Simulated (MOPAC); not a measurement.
Input for MOPAC: AM1 on CH4BBrO (SMILES COBBr), a point of a torsion scan.

```
AM1 1SCF PRECISE CHARGE=0 THREADS=1
CH4BBrO

C     -1.18699918 1     0.04084341 1     0.17296803 1
O      0.15261751 1    -0.16500467 1    -0.09491215 1
B      1.40249251 1    -0.35386019 1    -0.28627850 1
Br     2.54779528 1     1.17313494 1    -0.51608378 1
H     -1.31481881 1     0.94276368 1     0.78159031 1
H     -1.60278202 1    -0.82339018 1     0.70288937 1
H     -1.72008337 1     0.17261259 1    -0.77254992 1
H      1.91833584 1    -1.41460443 1    -0.34728647 1
```

Output:

```
*******************************************************************************
 **                                                                           **
 **                              MOPAC v23.2.5                                **
 **                                                                           **
 *******************************************************************************
 ** MOPAC's Digital Object Identifier: https://doi.org/10.5281/zenodo.6511958 **
 **                                                                           **
 ** Please cite the open-source release paper for use of this MOPAC version:  **
 ** J. E. Moussa and J. J. P. Stewart (2026)                                  **
 ** MOPAC: An open-source semiempirical molecular orbital program             **
 ** J. Open Source Softw., 11(119), 8025, https://doi.org/10.21105/joss.08025 **
 *******************************************************************************

                              AM1 CALCULATION RESULTS

 *******************************************************************************
 *  AM1        - The AM1 Hamiltonian to be used
 *
 *
 *
 *                 CHARGE ON SYSTEM = 0
 *
 *
 *
 *  PRECISE    - TIGHTER CRITERIA TO BE USED
 *  1SCF       - DO 1 SCF AND THEN STOP
 *  THREADS=1  - MULTI-THREADING NOT USED
 *  T=         - A TIME OF 172800.0 SECONDS REQUESTED
 *  DUMP=N     - RESTART FILE WRITTEN EVERY 7200.0 SECONDS REQUESTED
 *******************************************************************************
AM1 1SCF PRECISE CHARGE=0 THREADS=1
 CH4BBrO

   ATOM   CHEMICAL          X               Y               Z
  NUMBER   SYMBOL      (ANGSTROMS)     (ANGSTROMS)     (ANGSTROMS)

     1       C         -1.18699918  *   0.04084341  *   0.17296803  *
     2       O          0.15261751  *  -0.16500467  *  -0.09491215  *
     3       B          1.40249251  *  -0.35386019  *  -0.28627850  *
     4      Br          2.54779528  *   1.17313494  *  -0.51608378  *
     5       H         -1.31481881  *   0.94276368  *   0.78159031  *
     6       H         -1.60278202  *  -0.82339018  *   0.70288937  *
     7       H         -1.72008337  *   0.17261259  *  -0.77254992  *
     8       H          1.91833584  *  -1.41460443  *  -0.34728647  *



          CARTESIAN COORDINATES

    NO.       ATOM           X           Y           Z

     1         C         -1.1870      0.0408      0.1730
     2         O          0.1526     -0.1650     -0.0949
     3         B          1.4025     -0.3539     -0.2863
     4        Br          2.5478      1.1731     -0.5161
     5         H         -1.3148      0.9428      0.7816
     6         H         -1.6028     -0.8234      0.7029
     7         H         -1.7201      0.1726     -0.7725
     8         H          1.9183     -1.4146     -0.3473

  H: (AM1): M.J.S. DEWAR ET AL, J. AM. CHEM. SOC. 107 3902-3909 (1985)
  B: (AM1): M.J.S. DEWAR ET AL, ORGANOMETALLICS, 7, 513-521 (1988)
  C: (AM1): M.J.S. DEWAR ET AL, J. AM. CHEM. SOC. 107 3902-3909 (1985)
  O: (AM1): M.J.S. DEWAR ET AL, J. AM. CHEM. SOC. 107 3902-3909 (1985)
 Br: (AM1): M.J.S. DEWAR AND E. G. ZOEBISCH, THEOCHEM, 180, 1 (1988).

           Empirical Formula: C H4 O B Br  =     8 atoms



      MOLECULAR POINT GROUP   :   C1


      RHF CALCULATION, NO. OF DOUBLY OCCUPIED LEVELS = 12


 -------------------------------------------------------------------------------
 AM1 1SCF PRECISE CHARGE=0 THREADS=1
 CH4BBrO



     1SCF WAS SPECIFIED, SO BFGS WAS NOT USED
     SCF FIELD WAS ACHIEVED


                              AM1 CALCULATION
                                                       MOPAC v23.2.5 Linux




          FINAL HEAT OF FORMATION =        -52.94669 KCAL/MOL =    -221.52894 KJ/MOL


          COSMO AREA              =        114.85 SQUARE ANGSTROMS
          COSMO VOLUME            =         98.25 CUBIC ANGSTROMS

          IONIZATION POTENTIAL    =         10.099727 EV
          HOMO LUMO ENERGIES (EV) =        -10.100  0.236
          NO. OF FILLED LEVELS    =         12
          MOLECULAR WEIGHT        =        122.7560         POINT GROUP:  C1

          MOLECULAR DIMENSIONS (Angstroms)

            Atom       Atom       Distance
            H     6   Br     4     4.76438
            H     8    H     5     3.57780
            H     7    H     8     1.56888


          SCF CALCULATIONS        =          1





   ATOM   CHEMICAL          X               Y               Z
  NUMBER   SYMBOL      (ANGSTROMS)     (ANGSTROMS)     (ANGSTROMS)

     1       C         -1.18699918  *   0.04084341  *   0.17296803  *
     2       O          0.15261751  *  -0.16500467  *  -0.09491215  *
     3       B          1.40249251  *  -0.35386019  *  -0.28627850  *
     4      Br          2.54779528  *   1.17313494  *  -0.51608378  *
     5       H         -1.31481881  *   0.94276368  *   0.78159031  *
     6       H         -1.60278202  *  -0.82339018  *   0.70288937  *
     7       H         -1.72008337  *   0.17261259  *  -0.77254992  *
     8       H          1.91833584  *  -1.41460443  *  -0.34728647  *

                             CARTESIAN COORDINATES

   1    C       -1.186999180     0.040843410     0.172968030
   2    O        0.152617510    -0.165004670    -0.094912150
   3    B        1.402492510    -0.353860190    -0.286278500
   4   Br        2.547795280     1.173134940    -0.516083780
   5    H       -1.314818810     0.942763680     0.781590310
   6    H       -1.602782020    -0.823390180     0.702889370
   7    H       -1.720083370     0.172612590    -0.772549920
   8    H        1.918335840    -1.414604430    -0.347286470


           Empirical Formula: C H4 O B Br  =     8 atoms



      MOLECULAR POINT GROUP   :   C1


                  EIGENVALUES
 -39.44027 -30.84271 -29.49409 -21.71152 -17.32405 -16.89616 -16.62672 -13.43626
 -12.60407 -10.58363 -10.53548 -10.09973   0.23579   2.19714   2.45358   3.70981
   3.87887   3.93508   5.02633   8.22993


              NET ATOMIC CHARGES AND DIPOLE CONTRIBUTIONS

  ATOM NO.   TYPE          CHARGE      No. of ELECS.   s-Pop       p-Pop
    1          C           0.136380        3.8636     1.21586     2.64776
    2          O          -0.472049        6.4720     1.69910     4.77295
    3          B           0.293086        2.7069     1.19311     1.51380
    4         Br          -0.202995        7.2030     1.96598     5.23702
    5          H           0.069341        0.9307     0.93066
    6          H           0.064620        0.9354     0.93538
    7          H           0.073456        0.9265     0.92654
    8          H           0.038160        0.9618     0.96184
 DIPOLE           X         Y         Z       TOTAL
 POINT-CHG.    -2.824    -1.381     0.571     3.195
 HYBRID        -0.547    -0.153     0.102     0.577
 SUM           -3.371    -1.534     0.672     3.764


          ATOMIC ORBITAL ELECTRON POPULATIONS

     Atom    s        px        py        pz
    1  C   1.21586   0.65694   0.99471   0.99612
    2  O   1.69910   1.20287   1.86745   1.70263
    3  B   1.19311   0.52297   0.66332   0.32751
    4 Br   1.96598   1.70042   1.60084   1.93576
    5  H   0.93066
    6  H   0.93538
    7  H   0.92654
    8  H   0.96184

 **********************
 *                    *
 * JOB ENDED NORMALLY *
 *                    *
 **********************




 == MOPAC DONE ==
```

The run finished.

Cost: around 0.08 core-seconds (rough).
